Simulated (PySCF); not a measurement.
Someone meant to run PySCF with BLYP/STO-3G on C7H11O2 (SMILES CC(C)(C)C(O)=C[C]=O), doublet, at a GFN2-xTB geometry (in this run its highest filled SCF level lies above zero, so its values depend strongly on the basis, on diffuse functions most of all).

The PySCF input:
```python
from pyscf import gto, scf, dft

mol = gto.M(
    atom='''
C    -2.16952056   -0.96371238    0.07569488
C    -1.25439969    0.27222208    0.18296405
C    -1.54327689    1.00334319    1.50898963
C    -1.58299122    1.21910886   -0.97253139
C     0.18526337   -0.16518489    0.15311614
O     0.63958026   -1.02179992    1.13698647
C     1.13483401    0.21623438   -0.80453195
C     2.39937829   -0.17981805   -0.82337117
O     3.52317864   -0.50335577   -0.87960940
H    -3.21338014   -0.65910296    0.09842768
H    -1.98130486   -1.48850574   -0.85819613
H    -2.00572333   -1.66105997    0.89543191
H    -0.90692985    1.88084708    1.59864473
H    -1.36368815    0.36446254    2.37198138
Hh    -2.58227117    1.32346200    1.54023902
H    -1.42368423    0.73250252   -1.93159492
H    -0.97587916    2.11955417   -0.92186767
H    -2.62843824    1.51399166   -0.91415755
H    -0.08361825   -1.22081330    1.74040083
H     0.84712260    0.88274860   -1.60030702
''',
    basis='sto-3g',
    charge=0,
    spin=1,
    verbose=4,
)

mf = dft.UKS(mol)
mf.xc = 'blyp'
mf.kernel()
```

It wrote (shortened):

```
Traceback (most recent call last):
  File "input.py", line 3, in <module>
  File "site-packages/pyscf/gto/mole.py", line 119, in M
  File "site-packages/pyscf/gto/mole.py", line 2558, in build
  File "site-packages/pyscf/gto/mole.py", line 394, in format_atom
  File "site-packages/pyscf/gto/mole.py", line 394, in <listcomp>
  File "site-packages/pyscf/gto/mole.py", line 373, in str2atm
  File "site-packages/pyscf/data/elements.py", line 1218, in _atom_symbol
RuntimeError: Unsupported atom symbol HH
```

Task: Why isn't this the intended calculation, and what should change?

Result: The element symbol of atom 15 was typed as Hh. The program stops before any SCF cycle: `RuntimeError: Unsupported atom symbol HH`. Mend: type H.
```diff
     atom='''
-C    -2.16952056   -0.96371238    0.07569488
-C    -1.25439969    0.27222208    0.18296405
-C    -1.54327689    1.00334319    1.50898963
-C    -1.58299122    1.21910886   -0.97253139
-C     0.18526337   -0.16518489    0.15311614
-O     0.63958026   -1.02179992    1.13698647
-C     1.13483401    0.21623438   -0.80453195
-C     2.39937829   -0.17981805   -0.82337117
-O     3.52317864   -0.50335577   -0.87960940
-H    -3.21338014   -0.65910296    0.09842768
-H    -1.98130486   -1.48850574   -0.85819613
-H    -2.00572333   -1.66105997    0.89543191
-H    -0.90692985    1.88084708    1.59864473
-H    -1.36368815    0.36446254    2.37198138
-Hh    -2.58227117    1.32346200    1.54023902
-H    -1.42368423    0.73250252   -1.93159492
-H    -0.97587916    2.11955417   -0.92186767
-H    -2.62843824    1.51399166   -0.91415755
-H    -0.08361825   -1.22081330    1.74040083
-H     0.84712260    0.88274860   -1.60030702
+C    -2.169521   -0.963712    0.075695
+C    -1.254400    0.272222    0.182964
+C    -1.543277    1.003343    1.508990
+C    -1.582991    1.219109   -0.972531
+C     0.185263   -0.165185    0.153116
+O     0.639580   -1.021800    1.136986
+C     1.134834    0.216234   -0.804532
+C     2.399378   -0.179818   -0.823371
+O     3.523179   -0.503356   -0.879609
+H    -3.213380   -0.659103    0.098428
+H    -1.981305   -1.488506   -0.858196
+H    -2.005723   -1.661060    0.895432
+H    -0.906930    1.880847    1.598645
+H    -1.363688    0.364463    2.371981
+H    -2.582271    1.323462    1.540239
+H    -1.423684    0.732503   -1.931595
+H    -0.975879    2.119554   -0.921868
+H    -2.628438    1.513992   -0.914158
+H    -0.083618   -1.220813    1.740401
+H     0.847123    0.882749   -1.600307
 ''',
```
The mended run converges to -418.08122 Eh.
